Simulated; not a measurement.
## SiS2: a form to analyse

```cif
data_S2Si
_chemical_formula_sum 'Si1 S2'
_space_group_name_H-M_alt 'P-3m1'
_space_group_IT_number 164
_space_group_name_Hall '-P 3 2"'
_cell_length_a 3.30100
_cell_length_b 3.30100
_cell_length_c 7.01812
_cell_angle_alpha 90.000
_cell_angle_beta 90.000
_cell_angle_gamma 120.000
loop_
_atom_site_label
_atom_site_type_symbol
_atom_site_symmetry_multiplicity
_atom_site_Wyckoff_symbol
_atom_site_fract_x
_atom_site_fract_y
_atom_site_fract_z
_atom_site_occupancy
Si1 Si 1 a 0.00000 0.00000 0.00000 1
S1 S 2 d 0.33333 0.66667 0.18860 1
```

Question: List the strongest reflections for neutron radiation (λ = 1.5401 Å).

Answer: Simulated powder pattern, neutron, λ = 1.5401 Å (kinematic, ideal powder, no thermal factors, coherent scattering alone; the 30 strongest lines at most, above 1 %, up to 2θ = 90°):

```csv
2θ (°),I/Imax (%),hkl
12.60,100,(0001)
31.25,2.2,(1 0 -1 0)
33.82,68,(0 1 -1 1)+(1 0 -1 1)
40.66,80,(0 1 -1 2)+(1 0 -1 2)
50.34,55,(1 0 -1 3)+(0 1 -1 3)
52.07,3.2,(0004)
55.62,46,(1 1 -2 0)
57.28,36,(1 1 -2 1)
61.99,33,(1 0 -1 4)+(0 1 -1 4)
66.54,11,(0005)
66.71,22,(2 0 -2 1)+(0 2 -2 1)
71.14,33,(2 0 -2 2)+(0 2 -2 2)
75.35,3.2,(1 0 -1 5)+(0 1 -1 5)
78.30,29,(0 2 -2 3)+(2 0 -2 3)
79.67,11,(1 1 -2 4)
82.35,5.9,(0006)
88.04,21,(0 2 -2 4)+(2 0 -2 4)
```

The structure was relaxed: PBE, not spin-polarised, no dispersion term. These elements were put into this structure type; it need not be a real phase. Analysis: spglib and pymatgen, 0.01 Å.
